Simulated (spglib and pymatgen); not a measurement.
## HfI₄ in C2/c

Space group C2/c (No. 15); a = 12.1837 Å, b = 12.1484 Å, c = 13.0725 Å, α = γ = 90.00°, β = 116.06°

| atom | site | symmetry | x | y | z |
|---|---|---|---|---|---|
| Hf | 8f | 1 | 0.0761 | 0.1368 | 0.1242 |
| I | 8f | 1 | 0.0599 | 0.1119 | 0.6174 |
| I | 8f | 1 | 0.1667 | 0.1177 | 0.3663 |
| I | 8f | 1 | 0.3025 | 0.1215 | 0.1374 |
| I | 8f | 1 | 0.0527 | 0.3575 | 0.1106 |

### Question
Generate every atomic position in the conventional cell.

### Answer
40 atoms, in fractional coordinates:

| atom | x | y | z |
|---|---|---|---|
| Hf | 0.0761 | 0.1368 | 0.1242 |
| Hf | 0.0761 | 0.8632 | 0.6242 |
| Hf | 0.4239 | 0.3632 | 0.8758 |
| Hf | 0.4239 | 0.6368 | 0.3758 |
| Hf | 0.5761 | 0.3632 | 0.6242 |
| Hf | 0.5761 | 0.6368 | 0.1242 |
| Hf | 0.9239 | 0.1368 | 0.3758 |
| Hf | 0.9239 | 0.8632 | 0.8758 |
| I | 0.0599 | 0.1119 | 0.6174 |
| I | 0.0599 | 0.8881 | 0.1174 |
| I | 0.4401 | 0.3881 | 0.3826 |
| I | 0.4401 | 0.6119 | 0.8826 |
| I | 0.5599 | 0.3881 | 0.1174 |
| I | 0.5599 | 0.6119 | 0.6174 |
| I | 0.9401 | 0.1119 | 0.8826 |
| I | 0.9401 | 0.8881 | 0.3826 |
| I | 0.1667 | 0.1177 | 0.3663 |
| I | 0.1667 | 0.8823 | 0.8663 |
| I | 0.3333 | 0.3823 | 0.6337 |
| I | 0.3333 | 0.6177 | 0.1337 |
| I | 0.6667 | 0.3823 | 0.8663 |
| I | 0.6667 | 0.6177 | 0.3663 |
| I | 0.8333 | 0.1177 | 0.1337 |
| I | 0.8333 | 0.8823 | 0.6337 |
| I | 0.1975 | 0.3785 | 0.8626 |
| I | 0.1975 | 0.6215 | 0.3626 |
| I | 0.3025 | 0.1215 | 0.1374 |
| I | 0.3025 | 0.8785 | 0.6374 |
| I | 0.6975 | 0.1215 | 0.3626 |
| I | 0.6975 | 0.8785 | 0.8626 |
| I | 0.8025 | 0.3785 | 0.6374 |
| I | 0.8025 | 0.6215 | 0.1374 |
| I | 0.0527 | 0.3575 | 0.1106 |
| I | 0.0527 | 0.6425 | 0.6106 |
| I | 0.4473 | 0.1425 | 0.8894 |
| I | 0.4473 | 0.8575 | 0.3894 |
| I | 0.5527 | 0.1425 | 0.6106 |
| I | 0.5527 | 0.8575 | 0.1106 |
| I | 0.9473 | 0.3575 | 0.3894 |
| I | 0.9473 | 0.6425 | 0.8894 |

Coordinates from mp-569059 of the Materials Project (computed, not measured). Worked out with spglib and pymatgen to 0.01 Å.
